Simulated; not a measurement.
# The 2H-TaOS monolayer under a gate, part 2 of 4

Aim: charge, voltage and capacitance of the 2H-TaOS monolayer in a field-effect set-up.

Plane-wave DFT, PBE-D3(BJ), built-in PAW (the session's first sound run).

So far. Step 2 (Relaxation): The lattice constant a goes from 3.182 to 3.134 Å.

**3. Gated layer, added electrons 0**

The slab is cut off from its images along the normal. A charged sheet stands for each gate, the layer takes the opposite charge, and a barrier ahead of the sheet keeps electrons from leaking to it. The uncharged case sets the zero; a dense mesh is needed because few carriers fill a small part of the zone.

The cell differs from the one that the last finished run ended in (c 37.168 → 35.840 Å).

Input file input.yaml:

```yaml
crystal:
  lattice:
    - [3.1341060775, 0.0, 0.0]
    - [-1.5670530388, 2.7142154813, 0.0]
    - [0.0, 0.0, 35.8397668029]
  atoms:
    - { symbol: S, position: [0.3333333333, 0.6666666667, 0.4617775582], spin: 0.02 }
    - { symbol: Ta, position: [0.0, 0.0, 0.5082444335], spin: 0.18 }
    - { symbol: O, position: [0.3333333333, 0.6666666667, 0.5382224418], spin: 0.06 }
  periodic: [true, true, false]
  symmetry: { detect: true }
magnetization:
  spin_polarized: true
kpoints:
  mp_grid: { grid: [54, 54, 1] }
  band_path:
    path: [[0, 0, 0], [0.5, 0, 0], [0.33333333, 0.33333333, 0], [0, 0, 0]]
    npoints: 16
hamiltonian:
  xc: pbe
  dispersion: d3bj
scf:
  occupations: { method: fermi_dirac, width: 0.02585 }
  convergence: { dr2_threshold: 1.0e-10 }
output:
  forces: true
  eigenvalues: true
  dos: { projected: true, e_range: [-3, 3], de: 0.01 }
  write_potential: true
  write_density: true
  volumetric_format: npy
  elf: true
external_charges:
  - { charge: 0, barrier: 10, axis: 3, height: 23.79, sigma: 0.25 }
```

Launch:

```sh
> dft run input.yaml --threads 4 --pin off --max-ram 12288MiB --backend cpu --events-out ev --progress --plain --runs-dir out
```

Numbers of over 12 decimals in the logs are rounded to 6 here.

Output:

```text
[...]
Crystal: 3 atoms, lattice volume = 304.876 Å³
Basis set: ecut = 420 eV, 5903 PW (Γ), exchange–correlation on 48×48×480 points (8 copies of the dense FFT grid, shifted against one another)
Bands: 17, of which v1, the nominal top of the filled ones, is band 13 counted from 1 (12 counted from 0)
Symmetry: 6 space group operations
[...]
k-points: 271 of 2916 (time reversal used)
[...]
Starting moments: Σ|m| = 0.26 μB on 3 of 3 sites
[...]
SCF iter   1: F=—  HF=-11401.547573 eV  |F-HF|=—  |Δ(HF+E_count)|=         —  Δρ=1.40e-2 (↑1.33e-2 ↓1.40e-2)  dr2=2.69e0  dr2_m=3.51e-3  M=0.109 μB ∫|m|=0.110 μB  β_m=0.30  ethr=3.10e-3  ⟨swp⟩=16.5  Hψ=99571  notcnv=0
[...]
SCF iter  14: F=-11404.808201 eV  HF=-11404.808201 eV  |F-HF|=2.44e-10  |Δ(HF+E_count)|=   3.16e-9  Δρ=2.47e-8 (↑2.47e-8 ↓2.47e-8)  dr2=1.41e-12  dr2_m=1.06e-12  M=0.616 μB ∫|m|=0.624 μB  ethr=1.00e-12  ⟨swp⟩=12.2  Hψ=84469  notcnv=0
SCF 1 converged in 14 iterations: F = -11404.808201 eV  dr2 = 1.41e-12
[...]
NSCF: frozen V_eff on 49 k-points
SCF converged after 14 iterations
Magnetization: 0.6158 μB (12.8079 up, 12.1921 down)
Absolute magnetization: 0.6245 μB (∫|ρ↑−ρ↓|, with the PAW one-centre terms)
[...]
Per-site moments (μB) at R_I (Å): [(0.017098, 1.014418), (0.189985, 0.868070), (0.065993, 0.868070)]
Free energy (F): -11404.808201 eV
[...]
Internal energy: -11404.803366 eV  (E = F + TS)
E sigma→0 (E₀):  -11404.805783 eV
Entropy (-TS):   -0.004835 eV (-1.612 meV/atom)
Fermi energy:    -5.756490 eV
[...]
--- Forces (eV/Å), atoms and charges each counted from 1 ---
  atom   1  S      0.00000000     0.00000000    -0.01216401
  atom   2  Ta     0.00000000     0.00000000    -0.00312632
  atom   3  O      0.00000000     0.00000000     0.01526484
  external charge   1     0.00000000     0.00000000     0.00002646
  max |Σ_I F_I| component, the external charges' with the atoms': 9.69e-7 eV/Å
--- Band table (eV; the first three rows and the last of 542) ---
  k-point 0 ↑: bands = [... 9 lower, -8.4751, -7.1255, -7.1255, -4.6680, -2.3561, -2.3561, -2.2543, -2.2118]
  k-point 1 ↑: bands = [... 9 lower, -8.4714, -7.1437, -7.1307, -4.6721, -2.3963, -2.3651, -2.2762, -2.1942]
  k-point 2 ↑: bands = [... 9 lower, -8.4608, -7.1967, -7.1457, -4.6861, -2.4603, -2.3849, -2.3086, -2.1487]
  k-point 270 ↓: bands = [... 9 lower, -10.2041, -9.3316, -7.9405, -5.3997, -3.0333, -1.3983, -0.3471, -0.2093]
```

Elapsed: 2.5 min, on 4 threads of Arm Neoverse V1, shared host; peak memory 2.5 GiB; 9.8 min of CPU time.

Reading the cycles: dr2 is the Hartree energy of the density residual (eV), the measure of convergence; HF is the Harris–Foulkes estimate of the energy, which meets the free energy F at convergence.

Numbers from this step:

| Property | Result |
| --- | --- |
| energy at zero smearing | -11404.8058 eV |
| total moment | 0.6158 μB |
| site moments | 0.01710, 0.1900, 0.06599 μB |
| potential beyond the upper barrier and gate, less the barrier, from the Fermi level | 5.817 eV |

Running mean over a fixed 2.5 Å (it still follows the layers) of the planar mean; beyond a gate it holds the 10 eV model barrier. Table of electron's electrostatic potential energy less the Fermi level by z:

```
z (Å)  electron's electrostatic potential energy less the Fermi level (eV)
    4                                                                 5.70
    5                                                                 5.70
    6                                                                 5.70
    7                                                                 5.70
    8                                                                 5.70
    9                                                                 5.70
   10                                                                 5.70
   11                                                                 5.70
   12                                                                 5.70
   13                                                                 5.69
   14                                                                 5.59
   15                                                                 3.40
   16                                                                -1.74
   17                                                                -8.55
   18                                                                -11.8
   19                                                                -8.91
   20                                                               -0.192
   21                                                                 5.18
   22                                                                 5.81
   23                                                                 7.71
   24                                                                 11.6
   25                                                                 15.3
   26                                                                 15.8
   27                                                                 15.8
   28                                                                 15.8
   29                                                                 15.8
   30                                                                 15.8
   31                                                                 15.8
   32                                                                 15.8
```

The density of states has structure finer than the step of the table below, so its rows give means over 0.2 eV, whole bins alone (the curve runs from -3 to 1.99 eV). Peaks (eV: height): total -2.67: 2.58, -2.59: 3.76, -2.13: 8.53, -1.81: 4.74, -0.46: 4.67, 0.05: 4.38; up -2.67: 1.95, -2.13: 4.96, -1.81: 3.39, -0.46: 4.67; down -2.59: 3.27, -2.11: 4.81, -1.71: 2.80, 0.05: 4.16.

The density of states by energy, zero at the Fermi level; means over each step; values in states/eV a cell:

```
energy (eV)   total       up    down
       -2.8    1.11    0.608   0.503
       -2.6    1.65    0.721   0.930
       -2.4    1.44    0.789   0.653
       -2.2    5.01     3.04    1.97
       -2.0    4.03     1.58    2.45
       -1.8    3.34     1.79    1.56
       -1.6    1.62    0.563    1.06
       -1.4   0.656    0.224   0.432
       -1.2   0.135        0   0.135
       -1.0       0        0       0
       -0.8       0        0       0
       -0.6   0.952    0.952       0
       -0.4    2.25     2.25       0
       -0.2   0.855    0.743   0.112
        0.0    2.29    0.237    2.06
        0.2    1.66    0.194    1.46
        0.4   0.653    0.168   0.485
        0.6   0.371    0.154   0.216
        0.8   0.334    0.152   0.182
        1.0   0.342    0.181   0.161
        1.2   0.153  0.00182   0.152
        1.4   0.160        0   0.160
        1.6  0.0489        0  0.0489
        1.8       0        0       0
```

Projected DOS per atom over height of the atomic layer and energy from the Fermi level. Layers: S Ta O from below.

Values in states/eV, 22 rows by 3 columns, each cell a mean:
```
0.00 0.00 0.00
0.00 0.00 0.00
0.02 0.10 0.05
0.02 0.10 0.04
0.04 0.20 0.09
0.03 0.22 0.08
0.03 0.27 0.09
0.11 0.92 0.16
0.16 1.68 0.36
0.07 0.70 0.16
0.22 1.53 0.34
0.04 0.54 0.17
0.00 0.00 0.00
0.00 0.00 0.00
0.19 0.17 0.02
0.60 0.45 0.04
2.07 0.87 0.22
2.53 0.57 0.69
2.99 0.58 1.18
0.78 0.25 0.26
1.01 0.27 0.37
0.57 0.20 0.16
```
Columns: height of the atomic layer (Å) from 16.6 to 19.3 (not evenly spaced); rows upwards: energy from the Fermi level (eV) from -2.98 to 1.97.

Projected DOS per atom, spin up over height of the atomic layer and energy from the Fermi level. Layers: S Ta O from below.

Ten even steps from '_' (0.00 states/eV) to '@' (1.80 states/eV), each cell a mean:
```
______
______
______
______
______
______
______
______
______
__::__
..%%..
__--__
______
______
______
....__
++::__
++....
@@..--
::____
::__..
..____
```
Columns: height of the atomic layer (Å) from 16.6 to 19.3 (not evenly spaced); rows upwards: energy from the Fermi level (eV) from -2.98 to 1.97.

Projected DOS per atom, spin down over height of the atomic layer and energy from the Fermi level. Layers: S Ta O from below.

Ten even steps from '0' (0.00 states/eV) to '9' (1.53 states/eV), each cell a mean:
```
000
000
000
000
000
000
010
050
092
010
000
000
000
000
100
210
720
913
713
200
301
100
```
Columns: height of the atomic layer (Å) from 16.6 to 19.3 (not evenly spaced); rows upwards: energy from the Fermi level (eV) from -2.98 to 1.97.

Deep bands are left out, so band numbers here count from the lowest band kept and differ from the log's. The electronic bands at the labelled points (eV, zero at the Fermi level; # counts the bands kept):

```
  point  up #5  up #6  up #7  up #8  down #4  down #5  down #6  down #7
      Γ  -1.37  -1.37   1.09   3.40    -2.65    -1.21    -1.21     1.55
halfway  -2.18  -1.79  -0.17   2.90    -3.52    -2.11    -1.66     0.31
      M  -2.11  -1.74  -0.56   3.36    -4.64    -2.05    -1.67    -0.05
halfway  -2.94  -2.15  -0.30   2.83    -4.24    -2.82    -2.08     0.23
      K  -3.66  -2.25  -0.23   2.32    -4.45    -3.58    -2.18     0.36
halfway  -2.58  -1.87  -0.30   2.87    -3.55    -2.47    -1.78     0.19
      Γ  -1.37  -1.37   1.09   3.40    -2.65    -1.21    -1.21     1.55
```

Spin density in the ca plane at fractional y = 0.667, with atoms of S and O within 0.2 Å of it.

Ten even steps from '0' (-0.005 e/Å³) to '9' (0.080 e/Å³), each cell a mean:
```
00000000000000000014983110000000000000000000
00000000000000000014993110000000000000000000
00000000000000011013652110000000000000000000
00000000000000011011211221000000000000000000
00000000000000000000004883100000000000000000
00000000000000000000004993100000000000000000
00000000000000011001111331000000000000000000
00000000000000011013541110000000000000000000
```
Columns run along c (16.0 Å, from fractional 0.30 to 0.75 of the cell), rows up along a (3.1 Å). Atoms in or near the plane, at fractional coordinates: S at (0.46, 0.33), O at (0.54, 0.33).

Valence density in the ca plane at fractional y = 0.667, with atoms of S and O within 0.2 Å of it. It is the smooth field of the valence electrons, not physical close to the nuclei.

Ten steps, logarithmic in the rise over the least value, from '0' (0.0 e/Å³) to '9' (6.4 e/Å³), each cell a mean:
```
00000000000000000122333455422100000000000000
00000000000000000122333455421100000000000000
00000000000000001234444444443210000000000000
00000000000000001356665434676420000000000000
00000000000000012465565435899631000000000000
00000000000000012465465435899631000000000000
00000000000000002456665434677420000000000000
00000000000000001234544444443210000000000000
```
Columns run along c (16.0 Å, from fractional 0.26 to 0.71 of the cell), rows up along a (3.1 Å). Atoms in or near the plane, at fractional coordinates: S at (0.46, 0.33), O at (0.54, 0.33).

Electrostatic potential energy in the ca plane at fractional y = 0.667, with atoms of S and O within 0.2 Å of it. With pseudopotentials it is smooth inside the atoms' cores, unlike the true potential.

Values in eV, 5 rows by 16 columns, each cell a mean:
```
  0   0   0   0   0   0  -2  -5 -19 -19  -3   0   0   0   4  10
  0   0   0   0   0   0  -4 -10 -14 -14  -4   0   0   0   4  10
  0   0   0   0   0   0 -17 -36 -10 -20 -21   0   0   0   4  10
  0   0   0   0   0   0 -20 -38 -11 -24 -27   0   0   0   4  10
  0   0   0   0   0   0  -7 -20 -12 -13  -6   0   0   0   4  10
```
Columns run along c (16.0 Å, from fractional 0.26 to 0.71 of the cell; values clipped at the 3rd and 97th percentile), rows up along a (3.1 Å). Atoms in or near the plane, at fractional coordinates: S at (0.46, 0.33), O at (0.54, 0.33).

There is no gap.

**4. Gated layer, added electrons 1×10¹³ per cm²**

input.yaml, the sections that differ from step 3:

```yaml
total_charge: -0.008507
kpoints:
  mp_grid: { grid: [54, 54, 1] }
output:
  forces: true
  eigenvalues: true
  write_potential: true
  write_density: true
  volumetric_format: npy
external_charges:
  - { charge: 0, barrier: 10, axis: 3, height: 23.79, sigma: 0.25 }
  - { charge: 0.008507, axis: 3, height: 25.29, sigma: 0.5 }
# crystal, magnetization, hamiltonian, scf: as in step 3
```

Output:

```text
[...]
Crystal: 3 atoms, lattice volume = 304.876 Å³
Basis set: ecut = 420 eV, 5903 PW (Γ), exchange–correlation on 48×48×480 points (8 copies of the dense FFT grid, shifted against one another)
Bands: 17, of which v1, the nominal top of the filled ones, is band 13 counted from 1 (12 counted from 0)
Symmetry: 6 space group operations
[...]
k-points: 271 of 2916 (time reversal used)
[...]
Starting moments: Σ|m| = 0.26 μB on 3 of 3 sites
[...]
SCF iter   1: F=—  HF=-11401.577129 eV  |F-HF|=—  |Δ(HF+E_count)|=         —  Δρ=1.40e-2 (↑1.33e-2 ↓1.40e-2)  dr2=2.70e0  dr2_m=3.59e-3  M=0.107 μB ∫|m|=0.108 μB  β_m=0.30  ethr=3.10e-3  ⟨swp⟩=16.6  Hψ=99087  notcnv=0
[...]
SCF iter  14: F=-11404.853720 eV  HF=-11404.853720 eV  |F-HF|=4.98e-10  |Δ(HF+E_count)|=   5.15e-9  Δρ=3.33e-8 (↑3.33e-8 ↓3.07e-8)  dr2=2.92e-12  dr2_m=1.30e-12  M=0.606 μB ∫|m|=0.615 μB  ethr=1.00e-12  ⟨swp⟩=12.2  Hψ=85087  notcnv=0
SCF 1 converged in 14 iterations: F = -11404.853720 eV  dr2 = 2.92e-12
[...]
SCF converged after 14 iterations
Magnetization: 0.6061 μB (12.8073 up, 12.2012 down)
Absolute magnetization: 0.6146 μB (∫|ρ↑−ρ↓|, with the PAW one-centre terms)
[...]
Per-site moments (μB) at R_I (Å): [(0.017059, 1.014418), (0.187273, 0.868070), (0.064105, 0.868070)]
Free energy (F): -11404.853720 eV
[...]
Internal energy: -11404.848838 eV  (E = F + TS)
E sigma→0 (E₀):  -11404.851279 eV
Entropy (-TS):   -0.004882 eV (-1.627 meV/atom)
Fermi energy:    -5.267192 eV
[...]
--- Forces (eV/Å), atoms and charges each counted from 1 ---
  atom   1  S      0.00000000     0.00000000     0.00277542
  atom   2  Ta     0.00000000     0.00000000    -0.07546944
  atom   3  O      0.00000000     0.00000000     0.07343117
  external charge   1     0.00000000     0.00000000     0.00003303
  external charge   2     0.00000000     0.00000000    -0.00076955
  max |Σ_I F_I| component, the external charges' with the atoms': 6.36e-7 eV/Å
--- Band table (eV; the first three rows and the last of 542) ---
  k-point 0 ↑: bands = [... 9 lower, -7.9923, -6.6295, -6.6295, -4.1810, -1.8614, -1.8614, -1.7912, -1.7178]
  k-point 1 ↑: bands = [... 9 lower, -7.9885, -6.6477, -6.6346, -4.1851, -1.9094, -1.8704, -1.7950, -1.7002]
  k-point 2 ↑: bands = [... 9 lower, -7.9778, -6.7007, -6.6496, -4.1987, -1.9770, -1.8902, -1.8225, -1.6546]
  k-point 270 ↓: bands = [... 9 lower, -9.7146, -8.8440, -7.4554, -4.9100, -2.5486, -0.9059, 0.1434, 0.2829]
```

Run time: 2.3 min. Hardware: 4 threads; peak memory 2.5 GiB; 9.1 min of CPU time.

This step gave:

| Quantity | Value |
| --- | --- |
| energy at zero smearing | -11404.8513 eV |
| total moment | 0.6061 μB |
| site moments | 0.01706, 0.1873, 0.06410 μB |
| potential beyond the upper barrier and gate, less the barrier, from the Fermi level | 4.834 eV |

Force by atom:

```
atom  x (eV/Å)  y (eV/Å)  z (eV/Å)    size
  S1    0.0000    0.0000    0.0028  0.0028
 Ta2    0.0000    0.0000   -0.0755  0.0755
  O3    0.0000    0.0000    0.0734  0.0734
```

Against the uncharged case this takes +0.98 V.

**5. Gated layer, added electrons -1×10¹³ per cm²**

input.yaml, as its differences from that of step 4:

```diff
@@ -13,3 +13,3 @@
   spin_polarized: true
-total_charge: -0.008507
+total_charge: 0.008507
 kpoints:
@@ -30,2 +30,2 @@
   - { charge: 0, barrier: 10, axis: 3, height: 23.79, sigma: 0.25 }
-  - { charge: 0.008507, axis: 3, height: 25.29, sigma: 0.5 }
+  - { charge: -0.008507, axis: 3, height: 25.29, sigma: 0.5 }
```

Output:

```text
[...]
Crystal: 3 atoms, lattice volume = 304.876 Å³
Basis set: ecut = 420 eV, 5903 PW (Γ), exchange–correlation on 48×48×480 points (8 copies of the dense FFT grid, shifted against one another)
Bands: 17, of which v1, the nominal top of the filled ones, is band 12 counted from 1 (11 counted from 0)
Symmetry: 6 space group operations
[...]
k-point 0 ↑: bands = [... 8 lower, -11.4501, -8.9591, -7.6226, -7.6226, -5.1564, -2.8518, -2.8518, -2.7217, ... 1 higher]
  k-point 1 ↑: bands = [... 8 lower, -11.4473, -8.9554, -7.6407, -7.6277, -5.1606, -2.8868, -2.8608, -2.7604, ... 1 higher]
  k-point 2 ↑: bands = [... 8 lower, -11.4390, -8.9450, -7.6936, -7.6429, -5.1749, -2.9475, -2.8806, -2.7962, ... 1 higher]
  k-point 270 ↓: bands = [... 8 lower, -10.7708, -10.6945, -9.8201, -8.4266, -5.8903, -3.5190, -1.8918, -0.8387, ... 1 higher]
[key lines of the parts left out:]
SCF converged after 14 iterations
Magnetization: 0.6255 μB (12.8085 up, 12.1830 down)
Free energy (F): -11404.754752 eV
Fermi energy:    -6.246749 eV
```

Run time: 2.3 min. Hardware: 4 threads; peak memory 2.5 GiB; 9.1 min of CPU time.

Against the uncharged case this takes -0.98 V.

**6. Gated layer, added electrons 3×10¹³ per cm²**

input.yaml, as its differences from that of step 5:

```diff
@@ -13,3 +13,3 @@
   spin_polarized: true
-total_charge: 0.008507
+total_charge: -0.02552
 kpoints:
@@ -30,2 +30,2 @@
   - { charge: 0, barrier: 10, axis: 3, height: 23.79, sigma: 0.25 }
-  - { charge: -0.008507, axis: 3, height: 25.29, sigma: 0.5 }
+  - { charge: 0.02552, axis: 3, height: 25.29, sigma: 0.5 }
```

Output:

```text
[...]
Crystal: 3 atoms, lattice volume = 304.876 Å³
Basis set: ecut = 420 eV, 5903 PW (Γ), exchange–correlation on 48×48×480 points (8 copies of the dense FFT grid, shifted against one another)
Bands: 17, of which v1, the nominal top of the filled ones, is band 13 counted from 1 (12 counted from 0)
Symmetry: 6 space group operations
[...]
--- Band table (eV; the first three rows and the last of 542) ---
  k-point 0 ↑: bands = [... 9 lower, -7.0306, -5.6406, -5.6406, -3.2121, -0.8856, -0.8753, -0.8753, -0.7331]
  k-point 1 ↑: bands = [... 9 lower, -7.0267, -5.6589, -5.6457, -3.2159, -0.9570, -0.8844, -0.8392, -0.7154]
  k-point 2 ↑: bands = [... 9 lower, -7.0156, -5.7121, -5.6606, -3.2287, -1.0290, -0.9042, -0.8549, -0.6698]
  k-point 270 ↓: bands = [... 9 lower, -8.7386, -7.8718, -6.4880, -3.9340, -1.5829, 0.0755, 1.1208, 1.2640]
[key lines of the parts left out:]
SCF converged after 15 iterations
Magnetization: 0.5867 μB (12.8061 up, 12.2194 down)
Free energy (F): -11404.921035 eV
Fermi energy:    -4.291865 eV
```

It took 2.4 min on 4 threads; peak memory 2.5 GiB.

Against the uncharged case this takes +2.94 V.

**7. Gated layer, added electrons -3×10¹³ per cm²**

input.yaml, as its differences from that of step 6:

```diff
@@ -13,3 +13,3 @@
   spin_polarized: true
-total_charge: -0.02552
+total_charge: 0.02552
 kpoints:
@@ -30,2 +30,2 @@
   - { charge: 0, barrier: 10, axis: 3, height: 23.79, sigma: 0.25 }
-  - { charge: 0.02552, axis: 3, height: 25.29, sigma: 0.5 }
+  - { charge: -0.02552, axis: 3, height: 25.29, sigma: 0.5 }
```

Output:

```text
[...]
Crystal: 3 atoms, lattice volume = 304.876 Å³
Basis set: ecut = 420 eV, 5903 PW (Γ), exchange–correlation on 48×48×480 points (8 copies of the dense FFT grid, shifted against one another)
Bands: 17, of which v1, the nominal top of the filled ones, is band 12 counted from 1 (11 counted from 0)
Symmetry: 6 space group operations
[...]
k-point 0 ↑: bands = [... 8 lower, -12.4231, -9.9301, -8.6193, -8.6193, -6.1368, -3.8458, -3.8458, -3.6995, ... 1 higher]
  k-point 1 ↑: bands = [... 8 lower, -12.4203, -9.9265, -8.6374, -8.6244, -6.1412, -3.8747, -3.8547, -3.7374, ... 1 higher]
  k-point 2 ↑: bands = [... 8 lower, -12.4118, -9.9164, -8.6901, -8.6397, -6.1560, -3.9298, -3.8745, -3.7757, ... 1 higher]
  k-point 270 ↓: bands = [... 8 lower, -11.7267, -11.6777, -10.7995, -9.4010, -6.8742, -4.4932, -2.8813, -1.8248, ... 1 higher]
[key lines of the parts left out:]
SCF converged after 13 iterations
Magnetization: 0.6449 μB (12.8097 up, 12.1648 down)
Free energy (F): -11404.624008 eV
Fermi energy:    -7.229845 eV
```

It took 2.3 min on 4 threads; peak memory 2.5 GiB; 9 min of CPU time.

Against the uncharged case this takes -2.96 V.

(Part 2 of 4 ends here.)

[Logs are printed without paths, hosts, clocks, repeated set-up lines and the standing remarks that a program may print on its own settings, such as how far it seeks lower states.]

[Hosts, paths, dates, database ids (printed as entryN), source tags and the programs' standing remarks are cut or masked in the printed files.]

[Maps of the electrostatic potential energy from the program leave out the sawtooth potential of an applied field or a dipole correction, so their vacuum need not be flat; planar profiles and work functions include it.]

[The density of states shown here was stored with 400 of the rows of the run's finer table, so its peaks can read low, often by over a quarter, or be missed, and its means over a window can be off by a tenth or more.]
